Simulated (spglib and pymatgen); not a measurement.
Space group Pm-3m (No. 221); a = 5.756 Å, b = 5.756 Å, c = 5.756 Å, α = 90.00°, β = 90.00°, γ = 90.00°

```csv
atom,site,symmetry,x,y,z
Ca,3d,4/mm.m,0.0000,0.0000,0.5000
As,1a,m-3m,0.0000,0.0000,0.0000
Cl,3c,4/mm.m,0.0000,0.5000,0.5000
```

Describe the stacking of atomic layers parallel to (211) and the surface mesh of an ideal cut.

Surface mesh 8.140 Å × 9.970 Å, angle 90.0°, area 81.16 Å². The stacking repeats (up to a lateral shift) every 2.350 Å. Layers (atoms within 0.1 Å grouped), per mesh:

```csv
layer,height (Å),atoms,formal charge,gap to next (Å)
1,0.00,Ca Cl As,-2,1.17
2,1.17,Cl2 Ca2,+2,1.17
```

With formal charges Ca +2, As -3, Cl -1: every repeat unit of whole layers carries a dipole, Tasker type III (polar); the ideal cut needs charge compensation.

Structure: Materials Project mp-28069, relaxed with DFT. By spglib and pymatgen, symprec 0.01 Å.
